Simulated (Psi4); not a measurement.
C2H2, singlet, at a GFN2-xTB geometry; R2SCAN/STO-3G (Psi4).

Psi4 was given this input:
```
memory 2 GB

molecule {
0 1
  C    -0.42358987    0.04211197    0.18653528
  C     0.74588654   -0.07415368   -0.32846431
  H    -0.65829888    0.73527653    0.98225098
  H    -1.27548111   -0.54302623   -0.13067682
}

set basis sto-3g
set scf_initial_accelerator none

energy('r2scan')
print_variables()
```

Question: What does Psi4 print? Leave out banner, timings and long lists.

Answer: 
```
   => Loading Basis Set <=

    Name: STO-3G
    Role: ORBITAL
    Keyword: BASIS

         ---------------------------------------------------------
                                   SCF
               by Justin Turney, Rob Parrish, Andy Simmonett
                          and Daniel G. A. Smith
                              RKS Reference
         ---------------------------------------------------------

  ==> Geometry <==

    Molecular point group: c1
    Full point group: C1

    Geometry (in Angstrom), charge = 0, multiplicity = 1:

       Center              X                  Y                   Z               Mass
    ------------   -----------------  -----------------  -----------------  -----------------
         C           -0.191783867607     0.510858836676    -0.000000000137    12.000000000000
         C            0.259189051846    -0.690407486226    -0.000000000137    12.000000000000
         H           -1.245636296476     0.751947948849    -0.000000000137     1.007825032230
         H            0.443054315475     1.385907061390     0.000000003399     1.007825032230

  Running in c1 symmetry.

  Rotational constants: A =     10.28205  B =      1.32457  C =      1.17341 [cm^-1]
  Rotational constants: A = 308248.19738  B =  39709.59420  C =  35177.86102 [MHz]
  Nuclear repulsion =   24.060529421083864

  Charge       = 0
  Multiplicity = 1
  Electrons    = 14
  Nalpha       = 7
  Nbeta        = 7

  ==> Algorithm <==

  SCF Algorithm Type is DF.
  DIIS enabled.
  MOM disabled.
  Fractional occupation disabled.
  Guess Type is SAD.
  Energy threshold   = 1.00e-06
  Density threshold  = 1.00e-06
  Integral threshold = 1.00e-12

  ==> Primary Basis <==

  Basis Set: STO-3G
    Blend: STO-3G
    Number of shells: 8
    Number of basis functions: 12
    Number of Cartesian functions: 12
    Spherical Harmonics?: true
    Max angular momentum: 1

  ==> DFT Potential <==

   => LibXC <=

    Version 7.1.2
    S. Lehtola, C. Steigemann, M. J. T. Oliveira, and M. A. L. Marques,  SoftwareX 7, 1–5 (2018) (10.1016/j.softx.2017.11.002)

   => Composite Functional: R2SCAN <=

    r2SCAN Meta-GGA XC Functional  (0.1021/acs.jpclett.0c02405)
    J. W. Furness, A. D. Kaplan, J. Ning, J. P. Perdew, J. Sun  J. Phys. Chem. Lett.  11, 8208–8215, 2020

    Deriv               =              1
    GGA                 =           TRUE
    Meta                =           TRUE

    Exchange Hybrid     =          FALSE
    MP2 Hybrid          =          FALSE

   => Exchange Functionals <=

    1.0000   XC_MGGA_X_R2SCAN

   => Correlation Functionals <=

    1.0000   XC_MGGA_C_R2SCAN

   => LibXC Density Thresholds  <==

    XC_MGGA_C_R2SCAN:  1.00E-15
    XC_MGGA_X_R2SCAN:  1.00E-11

   => Molecular Quadrature <=

    Radial Scheme          =       TREUTLER
    Pruning Scheme         =           NONE
    Nuclear Scheme         =       TREUTLER

    Blocking Scheme        =         OCTREE
    BS radius alpha        =              1
    Pruning alpha          =              1
    Radial Points          =             75
    Spherical Points       =            302
    Total Points           =          85933
    Total Blocks           =            707
    Max Points             =            256
    Max Functions          =             12
    Weights Tolerance      =       1.00E-15

   => Loading Basis Set <=

    Name: (STO-3G AUX)
    Role: JKFIT
    Keyword: DF_BASIS_SCF

  ==> Integral Setup <==

  SCF_SUBTYPE=INCORE selected. In-core MEM_DF algorithm will be used.
  Using in-core AOs.

  ==> MemDFJK: Density-Fitted J/K Matrices <==

    J tasked:                   Yes
    K tasked:                    No
    wK tasked:                   No
    Algorithm:                 Core
    Schwarz Cutoff:           1E-12
    Mask sparsity (%):       0.0000
    Fitting Condition:        1E-10

   => Auxiliary Basis Set <=

  Basis Set: (STO-3G AUX)
    Blend: DEF2-UNIVERSAL-JKFIT
    Number of shells: 62
    Number of basis functions: 186
    Number of Cartesian functions: 218
    Spherical Harmonics?: true
    Max angular momentum: 4

  Minimum eigenvalue in the overlap matrix is 1.7518323462E-01.
  Reciprocal condition number of the overlap matrix is 8.0436309057E-02.
    Using symmetric orthogonalization.

  ==> Pre-Iterations <==

  SCF Guess: Superposition of Atomic Densities via on-the-fly atomic UHF (no occupation information).

   -------------------------
    Irrep   Nso     Nmo
   -------------------------
     A         12      12
   -------------------------
    Total      12      12
   -------------------------

  ==> Iterations <==

                           Total Energy        Delta E     RMS |[F,P]|

   @DF-RKS iter SAD:   -75.36072518738700   -7.53607e+01   0.00000e+00
   @DF-RKS iter   1:   -76.22685036956075   -8.66125e-01   3.48574e-03 DIIS
   @DF-RKS iter   2:   -76.22624349728528    6.06872e-04   4.52208e-03 DIIS
   @DF-RKS iter   3:   -76.22820439248767   -1.96090e-03   1.64248e-03 DIIS
   @DF-RKS iter   4:   -76.22843873971389   -2.34347e-04   1.74478e-04 DIIS
   @DF-RKS iter   5:   -76.22844281545247   -4.07574e-06   2.70737e-06 DIIS
   @DF-RKS iter   6:   -76.22844281639699   -9.44524e-10   1.88508e-07 DIIS
  Energy and wave function converged.

  ==> Post-Iterations <==

   Electrons on quadrature grid:
      Ntotal   =   14.0000020370 ; deviation = 2.037e-06

    Orbital Energies [Eh]
    ---------------------

    Doubly Occupied:

       1A     -9.832839     2A     -9.817328     3A     -0.701155
       4A     -0.468712     5A     -0.391539     6A     -0.200935
       7A     -0.159280

    Virtual:

       8A     -0.030181     9A      0.116022    10A      0.409557
      11A      0.496276    12A      0.745549

    Final Occupation by Irrep:
              A
    DOCC [     7 ]
    NA   [     7 ]
    NB   [     7 ]

  @DF-RKS Final Energy:   -76.22844281639699

   => Energetics <=

    Nuclear Repulsion Energy =             24.0605294210838636
    One-Electron Energy =                -149.8860279428941453
    Two-Electron Energy =                  61.1135512948510140
    DFT Exchange-Correlation Energy =     -11.5164955894377297
    Empirical Dispersion Energy =           0.0000000000000000
    VV10 Nonlocal Energy =                  0.0000000000000000
    Total Energy =                        -76.2284428163969920

Computation Completed

Properties will be evaluated at   0.000000,   0.000000,   0.000000 [a0]

Properties computed using the SCF density matrix

 Multipole Moments:

 ------------------------------------------------------------------------------------
     Multipole            Electronic (a.u.)      Nuclear  (a.u.)        Total (a.u.)
 ------------------------------------------------------------------------------------

 L = 1.  Multiply by 2.5417464519 to convert [e a0] to [Debye]
 Dipole X            :          0.4949904           -0.7523961           -0.2574058
 Dipole Y            :         -1.3185165            2.0041738            0.6856573
 Dipole Z            :         -0.0000000            0.0000000            0.0000000
 Magnitude           :                                                    0.7323822

 ------------------------------------------------------------------------------------

  Variable Map:
  ----------------------------------------------------------------------------
  "CURRENT ENERGY"              =>     -76.228442816397
  "CURRENT REFERENCE ENERGY"    =>     -76.228442816397
  "DD SOLVATION ENERGY"         =>       0.000000000000
  "DFT FUNCTIONAL TOTAL ENERGY" =>     -76.228442816397
  "DFT TOTAL ENERGY"            =>     -76.228442816397
  "DFT VV10 ENERGY"             =>       0.000000000000
  "DFT XC ENERGY"               =>     -11.516495589438
  "GRID ELECTRONS ALPHA"        =>       7.000001018481
  "GRID ELECTRONS BETA"         =>       7.000001018481
  "GRID ELECTRONS TOTAL"        =>      14.000002036962
  "NUCLEAR REPULSION ENERGY"    =>      24.060529421084
  "ONE-ELECTRON ENERGY"         =>    -149.886027942894
  "PCM POLARIZATION ENERGY"     =>       0.000000000000
  "PE ENERGY"                   =>       0.000000000000
  "SCF ITERATION ENERGY"        =>     -76.228442816397
  "SCF ITERATIONS"              =>       6.000000000000
  "SCF TOTAL ENERGY"            =>     -76.228442816397
  "TWO-ELECTRON ENERGY"         =>      61.113551294851
  "XC GRID RADIAL POINTS"       =>      75.000000000000
  "XC GRID SPHERICAL POINTS"    =>     302.000000000000
  "XC GRID TOTAL POINTS"        =>   85933.000000000000

  Array Variable Map:
  ----------------------------------------------------------------------------
  "CURRENT DIPOLE"              =>      -0.257405751177 ... 0.000000001310 1 by 3
  "SCF DIPOLE"                  =>      -0.257405751177 ... 0.000000001310 1 by 3
  "SCF TOTAL ENERGIES"          =>     -75.360725187387 ... -76.228442816397 1 by 7
```
